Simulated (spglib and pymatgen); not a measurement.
Simulated powder pattern, Cu Kα, λ = 1.54184 Å (kinematic, ideal powder, no thermal factors, no anomalous dispersion; the 14 strongest lines at most, above 1 %, up to 2θ = 90°):

```csv
2θ (°),I/Imax (%)
24.49,67
24.63,83
26.33,52
29.19,81
31.24,100
34.91,56
36.26,32
45.87,28
46.37,34
50.20,25
51.60,26
53.12,29
57.56,31
78.09,26
```

Question: To which candidate does the pattern belong?
A) PbSe2O5, P2₁/c (No. 14), a = 4.5571 Å, b = 9.5221 Å, c = 12.5204 Å, α = γ = 90.00°, β = 111.07°
B) H2Pb3O4, P-42₁c (No. 114), a = b = 8.1281 Å, c = 9.2974 Å, α = β = γ = 90.00°
C) MnHO2, Cm (No. 8), a = 5.6593 Å, b = 2.8881 Å, c = 4.7520 Å, α = γ = 90.00°, β = 107.53°
D) CdH2O2, C2 (No. 5), a = 6.2376 Å, b = 3.5384 Å, c = 4.8052 Å, α = γ = 90.00°, β = 95.12°

Answer: B, H2Pb3O4, P-42₁c (No. 114), a = b = 8.1281 Å, c = 9.2974 Å, α = β = γ = 90.00°

Other candidates: PbSe2O5, DFT-relaxed, Materials Project mp-662535; CdH2O2, DFT-relaxed, Materials Project mp-625565; MnHO2, DFT-relaxed, Materials Project mp-1002573.

Structure: Materials Project mp-28475, relaxed with DFT. By spglib and pymatgen, symprec 0.01 Å.
